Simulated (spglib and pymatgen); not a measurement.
TmAu$_{2}$: one structure

```
CELL_PARAMETERS angstrom
     -1.83465     1.83465     4.46983
      1.83465    -1.83465     4.46983
      1.83465     1.83465    -4.46983
ATOMIC_POSITIONS crystal
  Tm 0.00000 0.00000 0.00000
  Au 0.66463 0.66463 0.00000
  Au 0.33537 0.33537 0.00000
```

**Question.** Give the reciprocal lattice vectors (with 2π) and the volume of the Brillouin zone.

**Answer.** rows in 1/Å:
```
0.0000  1.7124  0.7028
1.7124  0.0000  0.7028
1.7124  1.7124  0.0000
```

Zone volume 4.122 Å⁻³.

**Question.** Reduce the Γ-centred 13×13×13 Monkhorst–Pack mesh by symmetry and time reversal: how many points are left?

**Answer.** 196 of 2197.

**Question.** Which high-symmetry points and path would a band plot use?

**Answer.** This is not unique; one that fits is the path of Hinuma et al. (seekpath, lattice type tI2): Γ–X, X–P, P–N, N–Γ, Γ–M, M–S, S_0–Γ, X–R, G–M.

```csv
point,k1,k2,k3
Γ,0.0000,0.0000,0.0000
X,0.0000,0.0000,0.5000
P,0.2500,0.2500,0.2500
N,0.0000,0.5000,0.0000
M,0.5000,0.5000,-0.5000
S,0.2921,0.7079,-0.2921
S_0,-0.2921,0.2921,0.2921
R,-0.0842,0.0842,0.5000
G,0.5000,0.5000,-0.0842
```

Structure: Materials Project mp-560, relaxed with DFT. By spglib and pymatgen, symprec 0.01 Å.
